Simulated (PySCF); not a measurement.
Gas-phase reaction: 2 MoO3 + O2 + 4 HCl ⇌ 2 MoO2Cl2 + 4 OH

Method: PySCF energies plus ideal-gas RRHO corrections (1 bar). † marks an energy on the PBE0/def2-TZVP geometry and frequencies. Open shells (unrestricted): O2 (multiplicity 3), OH (multiplicity 2); the rest are closed-shell singlets. Spin-orbit splitting is ignored; it lowers the true energy and changes the entropy of OH. B3LYP is the form with VWN-RPA correlation. Mo: scalar-relativistic def2 core potential, no spin-orbit coupling. Strong static correlation: MoO3.

HF/def2-TZVP† gives ΔH°(298 K) = -446 kJ.

Problem. What do ωB97X-V/def2-TZVP†, B3LYP/def2-TZVP†, PBE0/def2-SVP† give?

Solution. ωB97X-V/def2-TZVP†: -47 kJ; B3LYP/def2-TZVP†: -36 kJ; PBE0/def2-SVP†: -33 kJ. For scale, ΔH°(298 K) is -446 kJ at this level, -62 kJ at ωB97M-V/def2-TZVP†, and runs from -446 to 137 kJ over the 18 levels computed.
